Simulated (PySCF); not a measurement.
Gas-phase reaction: 2 SnH2F2 + O = SnF4 + H2O + SnH2

Energies from PySCF (xtb for GFN2), thermal terms from the rigid-rotor harmonic-oscillator model, ideal gas at 1 bar. † marks an energy on the PBE0/def2-TZVP geometry and frequencies; other levels use their own. CCSD(T) freezes the core. Open shells (unrestricted): O (multiplicity 3); the rest are closed-shell singlets. GFN2 has no spin-polarisation term. Spin-orbit splitting is ignored; it lowers the true energy and changes the entropy of O. B3LYP is the form with VWN-RPA correlation. Sn: scalar-relativistic def2 core potential, no spin-orbit coupling. SnH2F2, SnH2: computed as isolated molecules; such fragments, hydroxides, amides, oligomers or adducts are transient or little studied in the gas. CCSD(T) isn't extrapolated to the basis-set limit.

```
level                ΔH°(298 K), kJ
-------------------  --------------
B3LYP/def2-TZVP†               -348
CCSD(T)/def2-TZVPP†            -340
GFN2-xTB                          ?
HF/def2-TZVP†                  -136
PBE/def2-SVP                   -369
PBE/def2-TZVP†                 -380
PBE0/def2-QZVP†                   ?
PBE0/def2-SVP†                 -324
r2SCAN/def2-TZVP†                 ?
LDA/def2-TZVP†                 -437
ωB97X-V/def2-TZVP†                ?
```

Q: What belongs in the gaps?

A: 
- GFN2-xTB, ΔH°(298 K), kJ: -736
- PBE0/def2-QZVP†, ΔH°(298 K), kJ: -351
- r2SCAN/def2-TZVP†, ΔH°(298 K), kJ: -339
- ωB97X-V/def2-TZVP†, ΔH°(298 K), kJ: -332
